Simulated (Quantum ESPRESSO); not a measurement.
# Quantum ESPRESSO run on KF (I4mm, 2 atoms in the cell): self-consistent single point

Level of theory: PBE, GBRV 1.5 ultrasoft (PBE) pseudopotentials (plane waves; Quantum ESPRESSO 7.5).

Input as run:

```fortran
&control
  calculation = 'scf'
  prefix = 'scf'
  outdir = './tmp'
  pseudo_dir = './'
  tprnfor = .true.
  tstress = .true.
/
&system
  ibrav = 0
  nat = 2
  ntyp = 2
  ecutwfc = 40
  ecutrho = 200
  occupations = 'smearing'
  smearing = 'fd'
  degauss = 0.0036749
/
&electrons
  conv_thr = 1.0d-9
  mixing_beta = 0.7
/
ATOMIC_SPECIES
K     39.0983  k_pbe_v1.4.uspp.F.UPF
F     18.9984  f_pbe_v1.4.uspp.F.UPF
ATOMIC_POSITIONS bohr
K     0.00000000    0.00000000    0.09448328
F     5.08029247    5.08029247    5.08029247
K_POINTS automatic
8 8 8  0 0 0
CELL_PARAMETERS bohr
   0.00000000     5.08029247     5.08029247
   5.08029247     0.00000000     5.08029247
   5.08029247     5.08029247     0.00000000
```

Output, abridged:

```
     Message from routine setup:
     using ibrav=0 with symmetry is DISCOURAGED, use correct ibrav instead
     G-vector sticks info
     --------------------
     sticks:   dense  smooth     PW     G-vecs:    dense   smooth      PW
     Sum         721     571    187                12507     8873    1639

     bravais-lattice index     =            0
     lattice parameter (alat)  =       7.1846  a.u.
     unit-cell volume          =     262.2383 (a.u.)^3
     number of atoms/cell      =            2
     number of atomic types    =            2
     number of electrons       =        16.00
     number of Kohn-Sham states=           12
     kinetic-energy cutoff     =      40.0000  Ry
     charge density cutoff     =     200.0000  Ry
     scf convergence threshold =      1.0E-09
     mixing beta               =       0.7000
     number of iterations used =            8  plain     mixing
     Exchange-correlation=  SLA  PW   PBX  PBC
                           (   1   4   3   4   0   0   0)

     crystal axes: (cart. coord. in units of alat)
               a(1) = (   0.000000   0.707107   0.707107 )
               a(2) = (   0.707107   0.000000   0.707107 )
               a(3) = (   0.707107   0.707107   0.000000 )

     reciprocal axes: (cart. coord. in units 2 pi/alat)
               b(1) = ( -0.707107  0.707107  0.707107 )
               b(2) = (  0.707107 -0.707107  0.707107 )
               b(3) = (  0.707107  0.707107 -0.707107 )

     ./k_pbe_v1.4.uspp.F.UPF
     Pseudo is Ultrasoft + core correction, Zval =  9.0
     Using radial grid of  841 points,  6 beta functions with:
     Q(r) pseudized with  6 coefficients,  rinner =    1.500   1.500   1.500
                                                       1.500   1.500

     ./f_pbe_v1.4.uspp.F.UPF
     Pseudo is Ultrasoft, Zval =  7.0
     Using radial grid of  799 points,  4 beta functions with:
     Q(r) pseudized with  8 coefficients,  rinner =    0.950   0.950   0.950

     atomic species   valence    mass     pseudopotential
     K                 9.00    39.09830     K ( 1.00)
     F                 7.00    18.99840     F ( 1.00)

      8 Sym. Ops. (no inversion) found

   Cartesian axes

     site n.     atom                  positions (alat units)
         1        K      tau(   1) = (   0.0000000   0.0000000   0.0131508  )
         2        F      tau(   2) = (   0.7071068   0.7071068   0.7071068  )

     number of k points=    59  Fermi-Dirac smearing, width (Ry)=  0.0037
                       cart. coord. in units 2pi/alat
        k(    1) = (   0.0000000   0.0000000   0.0000000), wk =   0.0039062
        k(    2) = (   0.0883883   0.0883883  -0.0883883), wk =   0.0312500
        k(    3) = (   0.1767767   0.1767767  -0.1767767), wk =   0.0312500
   [... 56 lines left out ...]

     Dense  grid:    12507 G-vectors     FFT dimensions: (  36,  36,  36)

     Smooth grid:     8873 G-vectors     FFT dimensions: (  30,  30,  30)

     Initial potential from superposition of free atoms

     starting charge      15.4966, renormalised to      16.0000

     Self-consistent Calculation

     iteration #  1     ecut=    40.00 Ry     beta= 0.70
     Davidson diagonalization with overlap
     ethr =  1.00E-02,  avg # of iterations =  7.9

     Threshold (ethr) on eigenvalues was too large:
     Diagonalizing with lowered threshold

     Davidson diagonalization with overlap
     ethr =  8.46E-04,  avg # of iterations =  2.4

     total energy              =    -105.80012038 Ry
     estimated scf accuracy    <       0.12745806 Ry

     iteration #  2     ecut=    40.00 Ry     beta= 0.70
     Davidson diagonalization with overlap
     ethr =  7.97E-04,  avg # of iterations =  4.7

     total energy              =    -105.82293149 Ry
     estimated scf accuracy    <       0.08868404 Ry

     iteration #  3     ecut=    40.00 Ry     beta= 0.70
     Davidson diagonalization with overlap
     ethr =  5.54E-04,  avg # of iterations =  2.6

     total energy              =    -105.84494460 Ry
     estimated scf accuracy    <       0.00473122 Ry

   [... 6 blocks of this kind left out ...]

     iteration # 10     ecut=    40.00 Ry     beta= 0.70
     Davidson diagonalization with overlap
     ethr =  1.51E-11,  avg # of iterations =  2.0

     total energy              =    -105.84632271 Ry
     estimated scf accuracy    <          1.6E-09 Ry

     iteration # 11     ecut=    40.00 Ry     beta= 0.70
     Davidson diagonalization with overlap
     ethr =  9.92E-12,  avg # of iterations =  2.0

     End of self-consistent calculation

          k = 0.0000 0.0000 0.0000 (  1139 PWs)   bands (ev):

   -24.8040 -17.2615  -8.0598  -8.0597  -8.0597   1.3810   1.3810   1.3819
     7.4608  12.0226  12.0260  12.0260

          k = 0.0884 0.0884-0.0884 (  1131 PWs)   bands (ev):

   -24.7914 -17.2728  -8.0995  -8.0645  -8.0645   1.2447   1.3309   1.3321
     7.8863  11.7768  12.2258  12.2274

   [... 57 blocks of this kind left out ...]

     the Fermi energy is     5.1658 ev

!    total energy              =    -105.84632271 Ry
     estimated scf accuracy    <          6.9E-12 Ry
     smearing contrib. (-TS)   =       0.00000000 Ry
     internal energy E=F+TS    =    -105.84632271 Ry

     The total energy is F=E-TS. E is the sum of the following terms:
     one-electron contribution =     -44.60032761 Ry
     hartree contribution      =      29.47491452 Ry
     xc contribution           =     -18.55508060 Ry
     ewald contribution        =     -72.16582902 Ry

     convergence has been achieved in  11 iterations

     Forces acting on atoms (cartesian axes, Ry/au):

     atom    1 type  1   force =     0.00000000    0.00000000   -0.00287993
     atom    2 type  2   force =     0.00000000    0.00000000    0.00287993

     Total force =     0.004073     Total SCF correction =     0.000002

          total   stress  (Ry/bohr**3)                   (kbar)     P=       -4.45
  -0.00003287  -0.00000000  -0.00000000           -4.83       -0.00       -0.00
  -0.00000000  -0.00003287   0.00000000           -0.00       -4.83        0.00
  -0.00000000   0.00000000  -0.00002495           -0.00        0.00       -3.67

   JOB DONE.
```

The run converged in 11 iterations.

The starting cell has typed, rounded lattice constants, without a prior relaxation at this level. Its lattice was rescaled by up to half a per cent. One atom was moved a little off its site on purpose.
